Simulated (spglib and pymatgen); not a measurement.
An unreduced description of a crystal follows.

```
CELL_PARAMETERS angstrom
     -1.83376    -1.85578    -6.21052
      3.17017    -5.09052    -3.06818
      0.91075    -4.54662     1.08967
ATOMIC_POSITIONS crystal
  Cs 0.75390 0.66178 0.90464
  F  0.25390 0.16178 0.90464
  F  0.75390 0.16178 0.90464
  F  0.25390 0.66178 0.90464
  Sr 0.25390 0.66178 0.40464
```

Problem. Determine the space group and list the independent atoms.

Solution. Cubic, point group m-3m, Pearson symbol cP5, cubic perovskite structure; the primitive cell holds 5 atoms. Sites, in one of the equivalent choices of origin:

Space group Pm-3m (No. 221); a = 4.763 Å, b = 4.763 Å, c = 4.763 Å, α = 90.00°, β = 90.00°, γ = 90.00°

| atom | site | symmetry | x | y | z |
|---|---|---|---|---|---|
| Cs | 1a | m-3m | 0.0000 | 0.0000 | 0.0000 |
| Sr | 1b | m-3m | 0.5000 | 0.5000 | 0.5000 |
| F | 3c | 4/mm.m | 0.0000 | 0.5000 | 0.5000 |

Structure: Materials Project mp-8397, relaxed with DFT. (spglib and pymatgen; tolerance 0.01 Å.)
